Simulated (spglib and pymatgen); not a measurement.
Total pair distribution g(r) of the ideal crystal, all pairs weighted alike, broadened by a Gaussian of σ = 0.08 Å:

```
r (Å) | g(r)
      2.9 |  0.00
      3.0 |  0.10
      3.1 | ######## 1.87
      3.2 | ############################## 7.16
      3.3 | ######################## 5.76
      3.4 | #### 0.97
      3.5 |  0.09
      3.6 | #### 1.01
      3.7 | ################# 3.99
      3.8 | ############## 3.30
      3.9 | ## 0.57
      4.0 |  0.02
      4.1 |  0.00
      4.2 |  0.00
      4.3 |  0.00
      4.4 |  0.00
      4.5 |  0.00
      4.6 |  0.00
      4.7 |  0.00
      4.8 |  0.00
      4.9 |  0.00
      5.0 |  0.01
      5.1 | # 0.28
      5.2 | ########## 2.42
      5.3 | ################## 4.41
      5.4 | ####### 1.69
      5.5 | # 0.14
      5.6 |  0.00
      5.7 |  0.00
      5.8 |  0.00
      5.9 |  0.01
      6.0 | # 0.27
```

### Question
To which candidate does the pair distribution belong?
A. ZnS, P3m1 (No. 156), a = b = 3.8063 Å, c = 24.9110 Å, α = β = 90.00°, γ = 120.00°
B. EuZn, Pm-3m (No. 221), a = b = c = 3.7412 Å, α = β = γ = 90.00°
C. ZnS, P3m1 (No. 156), a = b = 3.8051 Å, c = 24.9159 Å, α = β = 90.00°, γ = 120.00°
D. ZnS, F-43m (No. 216), a = b = c = 5.3874 Å, α = β = γ = 90.00°

### Answer
B, EuZn, Pm-3m (No. 221), a = b = c = 3.7412 Å, α = β = γ = 90.00°

Other candidates: ZnS, DFT-relaxed, Materials Project mp-10695; ZnS, DFT-relaxed, Materials Project mp-556005; ZnS, DFT-relaxed, Materials Project mp-556395.

Structure: Materials Project mp-1261, relaxed with DFT. By spglib and pymatgen, symprec 0.01 Å.
